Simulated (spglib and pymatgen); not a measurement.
Space group P-1 (No. 2); a = 5.516 Å, b = 5.568 Å, c = 6.651 Å, α = 97.18°, β = 94.36°, γ = 107.22°

| atom | site | symmetry | x | y | z |
|---|---|---|---|---|---|
| In | 2i | 1 | 0.1391 | 0.7332 | 0.2214 |
| H | 2i | 1 | 0.5804 | 0.6290 | 0.2146 |
| H | 2i | 1 | 0.4064 | 0.3539 | 0.2602 |
| P | 2i | 1 | 0.7655 | 0.1238 | 0.2562 |
| O | 2i | 1 | 0.8602 | 0.3378 | 0.1177 |
| O | 2i | 1 | 0.1780 | 0.1215 | 0.8384 |
| O | 2i | 1 | 0.4721 | 0.0692 | 0.2534 |
| O | 2i | 1 | 0.0841 | 0.7707 | 0.5327 |
| O | 2i | 1 | 0.4207 | 0.5379 | 0.2684 |

Q: List the strongest reflections for Ag Kα radiation (λ = 0.560885 Å).

A: Simulated powder pattern, Ag Kα, λ = 0.560885 Å (kinematic, ideal powder, no thermal factors, no anomalous dispersion; the 30 strongest lines at most, above 1 %, up to 2θ = 30°):

| 2θ (°) | d (Å) | I/Imax (%) | hkl |
|---|---|---|---|
| 6.15 | 5.231 | 54 | (100) |
| 7.21 | 4.459 | 100 | (1 -1 0) |
| 7.23 | 4.449 | 51 | (0 -1 1) |
| 7.40 | 4.349 | 18 | (-1 0 1) |
| 8.42 | 3.821 | 30 | (011) |
| 9.82 | 3.276 | 91 | (002) |
| 9.93 | 3.241 | 42 | (110) |
| 10.31 | 3.122 | 33 | (1 1 -1) |
| 11.81 | 2.727 | 26 | (111) |
| 11.89 | 2.707 | 19 | (1 -2 0) |
| 11.94 | 2.697 | 49 | (2 -1 0) |
| 12.25 | 2.627 | 23 | (020) |
| 12.37 | 2.603 | 25 | (-1 1 2) |
| 12.42 | 2.593 | 12 | (1 -2 1) |
| 12.74 | 2.528 | 22 | (1 1 -2) |
| 14.68 | 2.195 | 11 | (1 -2 2) |
| 15.13 | 2.130 | 26 | (2 -2 1)+(112) |
| 15.28 | 2.110 | 12 | (1 2 -1) |
| 15.30 | 2.107 | 20 | (-1 0 3) |
| 15.33 | 2.102 | 16 | (120) |
| 15.37 | 2.097 | 14 | (210) |
| 15.81 | 2.039 | 15 | (2 -1 2) |
| 18.32 | 1.762 | 12 | (0 -3 1) |
| 18.51 | 1.744 | 13 | (300) |
| 18.75 | 1.722 | 11 | (2 -3 0) |
| 18.79 | 1.718 | 12 | (3 -2 0) |
| 19.18 | 1.684 | 13 | (113) |
| 19.73 | 1.637 | 13 | (301)+(0 -1 4) |
| 20.54 | 1.573 | 14 | (1 1 -4)+(2 -3 2) |
| 21.10 | 1.531 | 12 | (-3 2 2) |

Coordinates from mp-505551 of the Materials Project (computed, not measured). Analysis: spglib and pymatgen, 0.01 Å.
